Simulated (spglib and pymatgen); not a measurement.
## Er$_{6}$InCo$_{2}$: one structure

```cif
data_Co8Er24In4
_chemical_formula_sum 'Er24 In4 Co8'
_space_group_name_H-M_alt 'Immm'
_space_group_IT_number 71
_space_group_name_Hall '-I 2 2'
_cell_length_a 9.33832
_cell_length_b 9.50487
_cell_length_c 9.82983
_cell_angle_alpha 90.000
_cell_angle_beta 90.000
_cell_angle_gamma 90.000
loop_
_atom_site_label
_atom_site_type_symbol
_atom_site_symmetry_multiplicity
_atom_site_Wyckoff_symbol
_atom_site_fract_x
_atom_site_fract_y
_atom_site_fract_z
_atom_site_occupancy
Er1 Er 8 n 0.28961 0.18668 0.00000 1
Er2 Er 8 m 0.30044 0.00000 0.31545 1
Er3 Er 8 l 0.00000 0.21362 0.22964 1
In1 In 2 c 0.00000 0.00000 0.50000 1
In2 In 2 a 0.00000 0.00000 0.00000 1
Co1 Co 4 j 0.50000 0.00000 0.11073 1
Co2 Co 4 g 0.00000 0.38203 0.00000 1
```

### Question
List the strongest reflections for Cu Kα radiation (λ = 1.54184 Å).

### Answer
Simulated powder pattern, Cu Kα, λ = 1.54184 Å (kinematic, ideal powder, no thermal factors, no anomalous dispersion; the 30 strongest lines at most, above 1 %, up to 2θ = 90°):

| 2θ (°) | d (Å) | I/Imax (%) | hkl |
|---|---|---|---|
| 26.33 | 3.385 | 7.5 | (202) |
| 28.82 | 3.098 | 12 | (013) |
| 28.88 | 3.092 | 4.6 | (103) |
| 29.62 | 3.016 | 14 | (031) |
| 30.21 | 2.958 | 18 | (310) |
| 32.47 | 2.757 | 100 | (222) |
| 34.75 | 2.581 | 28 | (213) |
| 35.04 | 2.561 | 30 | (132) |
| 35.44 | 2.533 | 23 | (231) |
| 35.67 | 2.517 | 14 | (321) |
| 36.57 | 2.457 | 14 | (004) |
| 37.86 | 2.376 | 11 | (040) |
| 38.56 | 2.335 | 18 | (400) |
| 39.95 | 2.257 | 8.9 | (303) |
| 41.36 | 2.183 | 8.3 | (024) |
| 42.24 | 2.139 | 5.0 | (042) |
| 54.19 | 1.693 | 6.2 | (404) |
| 54.97 | 1.670 | 9.9 | (035) |
| 55.92 | 1.644 | 4.6 | (053) |
| 56.73 | 1.623 | 7.1 | (503) |
| 56.74 | 1.622 | 12 | (350) |
| 58.86 | 1.569 | 7.6 | (325) |
| 59.61 | 1.551 | 10 | (253) |
| 59.83 | 1.546 | 4.9 | (206) |
| 60.55 | 1.529 | 19 | (532) |
| 69.42 | 1.354 | 7.6 | (354) |
| 86.89 | 1.121 | 5.2 | (282) |
| 88.52 | 1.105 | 4.6 | (822) |
| 89.21 | 1.098 | 4.1 | (257)+(626) |
| 89.82 | 1.092 | 4.4 | (750) |

Coordinates from mp-1213258 of the Materials Project (computed, not measured). Analysis: spglib and pymatgen, 0.01 Å.
